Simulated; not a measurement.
# Slabs of Si (diamond structure) compared

All values below come from PBE (plane waves to 420 eV, PAW).

Model cells with vacuum, atoms relaxed in the symmetry of the start, in-plane lattice held; no spin polarisation, no spin-orbit coupling. Energies are static and count from the bulk and the ending's diatomic molecule.

```
slab, as cut                                      thickness (Å)  Kohn-Sham gap (eV)  top filled level under vacuum (eV)  lowest empty level under vacuum (eV)  excess energy per area of a face (J/m²)
------------------------------------------------  -------------  ------------------  ----------------------------------  ------------------------------------  ---------------------------------------
(100) film, 11 layers, 2x1 monofluoride, F-ended           13.7          (withheld)                          (withheld)                            (withheld)                               (withheld)
(110) film, 8 layers, monofluoride, F-ended                13.5                0.84                                6.43                                  5.59                                    -5.23
(111) film, 10 layers, monochloride, Cl-ended              13.4                0.83                                5.75                                  4.92                                    -1.76
(111) film, 8 layers, monofluoride, F-ended                10.3                0.84                                6.56                                  5.72                                    -4.30
```

### Question
What belongs in the gaps?

### Answer

- (100) film, 11 layers, 2x1 monofluoride, F-ended, Kohn-Sham gap (eV): 0.90
- (100) film, 11 layers, 2x1 monofluoride, F-ended, top filled level under vacuum (eV): 6.56
- (100) film, 11 layers, 2x1 monofluoride, F-ended, lowest empty level under vacuum (eV): 5.66
- (100) film, 11 layers, 2x1 monofluoride, F-ended, excess energy per area of a face (J/m²): -3.59
